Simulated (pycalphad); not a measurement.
All values are pycalphad results on the COST 507 light-alloy database (1999) (1 atm), not direct measurements. No gas phase is included, though pure Mg would boil below 1650 K. The data set is of 1999 and partly superseded. Not assessed as a whole: an extrapolation from subsystems, which can miss ternary compounds. Diffusion is slow at the low end, where real alloys seldom reach equilibrium.

**Al-0.48Mg-2.675Fe (wt.%): equilibrium cooling sequence**

| T (K) | phases above | phases below |
|---|---|---|
| 975.5 | liquid | AL13FE4 + liquid |
| 924.9 | AL13FE4 + liquid | AL13FE4 + fcc + liquid |
| 920.7 | AL13FE4 + fcc + liquid | AL13FE4 + fcc |

Changes were sought between steps of 25 K, so a narrower field can be missed.

Database names, with the compositions (at.%) that they take in these runs: AL13FE4: Al 76 Fe 24.
